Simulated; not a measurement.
What a tighter setting buys: basis.ecutwfc, a (110) slab of SiO2 (cut from a parent of space group no. 136; 12 atoms in the cell)

Cell: a = 2.7215 Å, b = 6.0489 Å, c = 15.3060 Å, α = 90.00°, β = 90.00°, γ = 90.00°.

Computed with PBE, PAW files (plane waves).

Base settings: basis.ecutwfc = 420 eV; kpoints.mp_grid.grid = 8 4 1; hamiltonian.xc = pbe; hamiltonian.pseudopotentials = {kind: paw} (the program's default PAW files); scf.occupations.method = fermi_dirac; scf.occupations.width = 0.1 eV; efield.axis = 3; efield.dipole_correction = true.

Misses are taken against the tightest run, 840 eV, which need not be fully converged itself. The energy is the free energy per atom.

The count of work is k-points × plane waves × bands × iterations; it is no time, and leaves out set-up, grids and terms that scale otherwise. 

The starting cell comes from a database of computed structures (which also holds hypothetical and non-ambient phases and stackings), without a prior relaxation at this level. The slab is cut from that crystal, and its faces are unrelaxed. Its lattice was rescaled in the plane by a random factor within 2.5 % of one. Spin polarisation is off, though cut faces can carry moments; a gap of a slab can lie between surface states. In the base run, forces exceed 1 eV/Å.

```csv
basis.ecutwfc,energy less reference (meV/atom),largest difference in the force on any atom (eV/Å),gap on the mesh less reference (eV),count of work / reference
170 eV,7747.65,0.825,-0.278,0.080
210 eV,2917.16,0.571,-0.279,0.12
250 eV,951.56,0.267,-0.053,0.16
295 eV,247.90,0.094,-0.003,0.21
335 eV,69.26,0.028,-0.008,0.25
380 eV,13.51,0.002,-0.002,0.31
420 eV,2.95,0.003,0.000,0.35
485 eV,1.06,0.003,0.000,0.43
545 eV,0.74,0.002,0.000,0.52
630 eV,0.34,0.001,0.000,0.65
735 eV,0.19,0.000,0.000,0.81
840 eV,0.00,0.000,0.000,1.0
```

Coarsest setting among those run that, with all tighter ones, holds the energy within 20 meV/atom of the reference: 380 eV, off by 14 meV/atom; it needs 0.31 of the reference's count of work.

Coarsest setting among those run that, with all tighter ones, holds the energy within 0.5 meV/atom of the reference: 630 eV, off by 0.34 meV/atom; its saving against the reference is no more than about a factor of 2 in the count of work.

The step from 380 eV to 735 eV: it takes the miss in the energy from 14 to 0.19 meV/atom, for 2.7 times the count of work.

Keys are those of the program.
